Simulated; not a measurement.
# Transmission past a defect: zigzag graphene nanoribbon (N = 3, H edges), Pt in place of one C, part 2 of 5

Wanted: the relaxed defect and the transmission past it, beside the channels of the perfect wire.

DFT PBE, plane waves, PAW; relaxation of a wire's period (the session's first sound run).

So far. Step 2 (Relaxing the period): The cell's length comes to 2.463 Å with an absolute moment of 0.64 μB a cell.

### Step 3. Bands of the perfect wire

This step: DFT PBE, plane waves, PAW; channels and complex bands of a perfect wire.

At the relaxed period the Bloch states of the perfect wire are found at each energy: those that move forward count the open channels, and those that decay describe how a disturbance dies away inside the wire itself. An energy step of 0.035 eV is under the 0.039 eV that the program asks for its thermal average at 300 K.

The input, input.yaml:

```yaml
crystal:
  lattice:
    - [14.11, 0.0, 0.0]
    - [0.0, 7.0, 0.0]
    - [0.0, 0.0, 2.4625019832]
  atoms:
    - { symbol: H, position: [0.246839173, 0.5, 0.0] }
    - { symbol: C, position: [0.324247286, 0.5, 0.0], spin: 0.14 }
    - { symbol: C, position: [0.524891315, 0.5, 0.0], spin: -0.08 }
    - { symbol: C, position: [0.627542613, 0.5, 0.0], spin: 0.07 }
    - { symbol: C, position: [0.372457362, 0.5, 0.5], spin: -0.07 }
    - { symbol: C, position: [0.47510864, 0.5, 0.5], spin: 0.08 }
    - { symbol: C, position: [0.675752722, 0.5, 0.5], spin: -0.14 }
    - { symbol: H, position: [0.753160888, 0.5, 0.5] }
magnetization:
  spin_polarized: true
kpoints:
  mp_grid: { grid: [1, 1, 33] }
scf:
  occupations: { method: fermi_dirac, width: 0.05 }
hamiltonian:
  xc: pbe
output:
  transmission:
    e_range: [-1.26, 1.26]
    de: 0.035
    kmesh: [1, 1]
    reduced_basis: true
    leads: [[0, 0]]
basis:
  ecutwfc: "350 eV"
```

On the command line:

```bash
$ dft run input.yaml --threads 4 --pin off --max-ram 16384MiB --backend cpu --events-out ev --progress --plain --runs-dir out
```

Numbers of over 12 decimals in the logs are rounded to 6 here.

Output:

```text
Warning: basis.ecutwfc = 350 eV is below the records' recommended 420 eV, and the density's cutoff is lower with it unless basis.ecutrho_ratio is high enough to keep the records' density cutoff: compare with a run at a higher cutoff
[...]
Crystal: 8 atoms, lattice volume = 243.221 Å³
Basis set: ecut = 350 eV, 3645 PW (Γ)
Bands: 22, of which v1, the nominal top of the filled ones, is band 13 counted from 1 (12 counted from 0)
Symmetry: 4 space group operations
[...]
k-points: 17 of 33
[...]
Starting moments: Σ|m| = 0.58 μB on 6 of 8 sites
[...]
SCF iter   1: F=—  HF=-1541.397492 eV  |F-HF|=—  |Δ(HF+E_count)|=         —  Δρ=3.40e-2 (↑3.40e-2 ↓3.40e-2)  dr2=1.16e1  dr2_m=6.42e-3  M=-0.000 μB ∫|m|=0.315 μB  β_m=0.30  ethr=3.10e-3  ⟨swp⟩=6.5  Hψ=4190  notcnv=0  defer=28
[...]
SCF iter   2: F=—  HF=-1538.383908 eV  |F-HF|=—  |Δ(HF+E_count)|=    3.01e0  Δρ=2.14e-2 (↑2.14e-2 ↓2.14e-2)  dr2=4.14e0  dr2_m=4.84e-3  M=0.000 μB ∫|m|=0.348 μB  β_m=0.30  ethr=3.10e-3  ⟨swp⟩=2.9  Hψ=1752  notcnv=0  defer=110
spin-set hold released at iteration 2 (site moments show no strong build): the magnetisation degrees of freedom join the quasi-Newton model from the next iteration; the mixer history was kept
SCF iter   3: F=—  HF=-1536.870469 eV  |F-HF|=—  |Δ(HF+E_count)|=    1.51e0  Δρ=5.70e-3 (↑5.70e-3 ↓5.68e-3)  dr2=1.70e-1  dr2_m=3.16e-3  M=-0.000 μB ∫|m|=0.369 μB  β_m=0.30  ethr=3.10e-3  ⟨swp⟩=3.4  Hψ=1940  notcnv=0  defer=138
[...]
SCF iter  17: F=-1536.845255 eV  HF=-1536.845255 eV  |F-HF|=6.32e-11  |Δ(HF+E_count)|=  3.27e-10  Δρ=1.72e-7 (↑1.72e-7 ↓1.49e-7)  dr2=1.35e-10  dr2_m=4.14e-11  M=-0.000 μB ∫|m|=0.642 μB  ethr=5.96e-12  ⟨swp⟩=3.2  Hψ=1626  notcnv=0
SCF 1 converged in 17 iterations: F = -1536.845255 eV  dr2 = 1.35e-10
[...]
transmission: 4 of 8 steps passed
transmission: 8 of 8 steps passed
Second SCF, for the conductance: iteration 1, dr2 7.198e-8 eV
Second SCF, for the conductance: iteration 2, dr2 6.152e-9 eV
Second SCF, for the conductance: iteration 3, dr2 9.001e-8 eV
Second SCF, for the conductance: iteration 4, dr2 1.468e-9 eV
Second SCF, for the conductance: iteration 5, dr2 1.151e-8 eV
Second SCF, for the conductance: iteration 6, dr2 1.474e-9 eV
transmission: 4 of 8 steps passed
transmission: 8 of 8 steps passed
SCF converged after 17 iterations
Magnetization: -0.0000 μB (13.0000 up, 13.0000 down)
Absolute magnetization: 0.6425 μB (∫|ρ↑−ρ↓|, with the PAW one-centre terms)
[...]
Per-site moments (μB) at R_I (Å): [(-0.00185191, 0.450544), (0.047737, 0.450544), (-0.026510, 0.584731), (0.022774, 0.580250), (-0.022774, 0.580250), (0.026510, 0.584731), (-0.047737, 0.450545), (0.00185196, 0.450545)]
Free energy (F): -1536.845255 eV
[...]
Internal energy: -1536.844609 eV  (E = F + TS)
E sigma→0 (E₀):  -1536.844932 eV
Entropy (-TS):   -0.000645 eV (-0.081 meV/atom)
Fermi energy:    -1.420740 eV
[...]
--- Band table (eV; the first three rows and the last of 34) ---
  k-point 0 ↑: bands = [... 9 lower, -6.3232, -5.0610, -4.9500, -4.8728, 1.4560, 1.6272, 2.0875, 2.1051, ... 5 higher]
  k-point 1 ↑: bands = [... 9 lower, -6.3948, -5.1265, -4.9642, -4.8527, 1.4757, 1.6260, 2.1086, 2.1257, ... 5 higher]
  k-point 2 ↑: bands = [... 9 lower, -6.6013, -5.3183, -5.0085, -4.7945, 1.5346, 1.6198, 2.1719, 2.1871, ... 5 higher]
  k-point 16 ↓: bands = [... 9 lower, -7.6598, -3.8763, -3.5535, -1.7836, -1.1306, 0.7761, 1.1627, 5.6566, ... 5 higher]
--- Transmission ---
  basis      : 723 plane waves across, 4 finite elements along
  points     : 1, standing for a mesh of 1 x 1
  filling    : by a second SCF (6 iterations) under fermi_dirac of width 0.025852 eV on a mesh of 1 x 1 x 78, whose Fermi level is -1.418454 eV
  energies   : 73 from -1.260000 to 1.260000 eV about the Fermi level, 0.035000 eV apart; the leads are filled to 0.000000 eV, and channels, transmission and decay are at 0.000000 eV
  crystal 0  : H2C6, at the sites [0, 0], period 2.4625 Å: whole cells are its period
    offset         : up to 0.0000 Å between an atom of the period and one for which it stands
    filled         : 9.0 meV over the level at which it is neutral
    channels       : 0.000000e0 up, 0.000000e0 down
    conductance    : 9.3603e9 S/m² at 300 K; may be off by some 0.0 % by where its bands' edges are placed, 6.7 % from the distance to neutral
    slowest decay  : 0.0653 /Å at (0.0000, 0.0000)
```

It took 25 min on 4 threads of Arm Neoverse V1, shared host; peak memory 4.1 GiB.

Numbers from this step:

| Property | Result |
| --- | --- |
| energy at zero smearing | -1536.8449 eV |
| absolute moment | 0.6425 μB |
| channels at the energy nearest the Fermi level, spin up | 0 |
| channels at the energy nearest the Fermi level, spin down | 0 |
| conductance of the lead as this run defines it | 1.19e-4 G₀ |
| slowest decay in the lead at the energy nearest the Fermi level | 0.0653 Å⁻¹ |

Table of open channels of the lead by energy, zero at the Fermi level:

```
energy (eV)  spin up  spin down
      -1.26        1          1
      -1.19        1          1
      -1.12        1          1
      -1.05        1          1
      -0.98        1          1
      -0.91        1          1
      -0.84        1          1
      -0.77        1          1
      -0.70        1          1
      -0.63        1          1
      -0.59        1          1
      -0.53        1          1
      -0.46        1          1
      -0.39        1          1
      -0.32        2          2
      -0.24        0          0
      -0.17        0          0
      -0.10        0          0
      -0.04        0          0
       0.00        0          0
       0.04        0          0
       0.10        0          0
       0.17        0          0
       0.24        0          0
       0.32        1          1
       0.39        1          1
       0.46        1          1
       0.53        1          1
       0.59        1          1
       0.63        1          1
       0.70        1          1
       0.77        1          1
       0.84        1          1
       0.91        1          1
       0.98        1          1
       1.05        1          1
       1.12        1          1
       1.19        1          1
       1.26        1          1
```

Spin up; the slowest values at each energy, most degenerate partners merged, listed up to 1.5 1/Å. Im kz of the slowest decaying states against energy, zero at the Fermi level:

| energy (eV) | decay 1 (Å⁻¹) | decay 2 (Å⁻¹) | decay 3 (Å⁻¹) | decay 4 (Å⁻¹) |
| --- | --- | --- | --- | --- |
| -1.190 | 0.138 | 0.401 | 0.453 | 0.471 |
| -1.085 | 0.138 | 0.406 | 0.455 | 0.473 |
| -1.015 | 0.138 | 0.410 | 0.457 | 0.474 |
| -0.910 | 0.135 | 0.415 | 0.460 | 0.475 |
| -0.805 | 0.130 | 0.420 | 0.462 | 0.477 |
| -0.700 | 0.122 | 0.424 | 0.465 | 0.478 |
| -0.595 | 0.110 | 0.429 | 0.467 | 0.479 |
| -0.490 | 0.0913 | 0.433 | 0.469 | 0.480 |
| -0.385 | 0.0390 | 0.437 | 0.471 | 0.481 |
| -0.315 | 0.0837 | 0.439 | 0.472 | 0.482 |
| -0.210 | 0.0416 | 0.103 | 0.443 | 0.474 |
| -0.105 | 0.0598 | 0.108 | 0.446 | 0.475 |
| 0.000 | 0.0653 | 0.106 | 0.449 | 0.476 |
| 0.105 | 0.0626 | 0.0966 | 0.452 | 0.478 |
| 0.210 | 0.0479 | 0.0717 | 0.455 | 0.479 |
| 0.315 | 0.0430 | 0.457 | 0.480 | 0.485 |
| 0.385 | 0.0805 | 0.459 | 0.480 | 0.485 |
| 0.490 | 0.104 | 0.461 | 0.481 | 0.485 |
| 0.595 | 0.117 | 0.463 | 0.481 | 0.485 |
| 0.700 | 0.125 | 0.465 | 0.482 | 0.485 |
| 0.805 | 0.131 | 0.466 | 0.482 | 0.485 |
| 0.910 | 0.134 | 0.468 | 0.482 | 0.484 |
| 1.015 | 0.135 | 0.469 | 0.482 | 0.484 |
| 1.085 | 0.135 | 0.470 | 0.482 | 0.484 |
| 1.190 | 0.134 | 0.471 | 0.481 | 0.483 |

Spin down; the slowest values at each energy, most degenerate partners merged, listed up to 1.5 1/Å. Im kz of the slowest decaying states against energy, zero at the Fermi level:

| energy (eV) | decay 1 (Å⁻¹) | decay 2 (Å⁻¹) | decay 3 (Å⁻¹) | decay 4 (Å⁻¹) |
| --- | --- | --- | --- | --- |
| -1.190 | 0.138 | 0.401 | 0.453 | 0.471 |
| -1.015 | 0.138 | 0.410 | 0.457 | 0.474 |
| -0.805 | 0.130 | 0.420 | 0.462 | 0.477 |
| -0.595 | 0.110 | 0.429 | 0.467 | 0.479 |
| -0.385 | 0.0391 | 0.437 | 0.471 | 0.481 |
| -0.210 | 0.0416 | 0.103 | 0.443 | 0.474 |
| 0.000 | 0.0653 | 0.106 | 0.449 | 0.476 |
| 0.210 | 0.0478 | 0.0717 | 0.455 | 0.479 |
| 0.385 | 0.0805 | 0.459 | 0.480 | 0.485 |
| 0.595 | 0.117 | 0.463 | 0.481 | 0.485 |
| 0.805 | 0.131 | 0.466 | 0.482 | 0.485 |
| 1.015 | 0.135 | 0.469 | 0.482 | 0.484 |
| 1.190 | 0.134 | 0.471 | 0.481 | 0.483 |

By hand: the program gives 9.3603 × 10^9 S/m² over the cell's cross-section of 98.77 Å² = 9.877 × 10^-19 m², so one cell conducts 9.245 × 10^-9 S. Divided by G0 = 2e²/h = 7.748 × 10^-5 S this is 1.2e-4 G0, a resistance of 1.1e5 kΩ.

At the computed energy nearest the Fermi level there are 0 spin-up and 0 spin-down channels, and the thermal average gives 1.2e-4 G₀.

(Part 2 of 5 ends here.)

[Logs are printed without paths, hosts, clocks, repeated set-up lines and the standing remarks that a program may print on its own settings, such as how far it seeks lower states.]

[Hosts, paths, dates, database ids (printed as entryN), source tags and the programs' standing remarks are cut or masked in the printed files.]
